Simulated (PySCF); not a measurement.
Gas-phase reaction: 5 SiBr4 + 2 SiH3 = 6 SiHBr3 + SiBr2

Computed with PySCF and rigid-rotor harmonic-oscillator thermochemistry at 1 bar. Table values come from the NASA 1993 polynomials. After a fit of one offset per element over all species, the range-separated, M06-2X, PBE0/def2-QZVP and CCSD(T)/def2-TZVPP enthalpies, where run, lie to one side of the table for SiH3 (-20 kJ/mol): a fault of the table's entry, another state or a shared error of the levels is possible; this was not checked at source. † marks an energy on the PBE0/def2-TZVP geometry and frequencies. Open shells (unrestricted): SiH3 (multiplicity 2); the rest are closed-shell singlets. Br: all electrons, no relativistic terms. The table's entry may be an old estimate for SiBr4, SiH3, SiHBr3, SiBr2 (not checked at source).

ωB97M-V/def2-TZVP† gives ΔH°(298 K) = -227.3 kJ.

**Question.** What does LDA/def2-TZVP† give, and where does the table lie?

**Answer.** LDA/def2-TZVP†: -215.4 kJ. Table: -211.2 kJ.
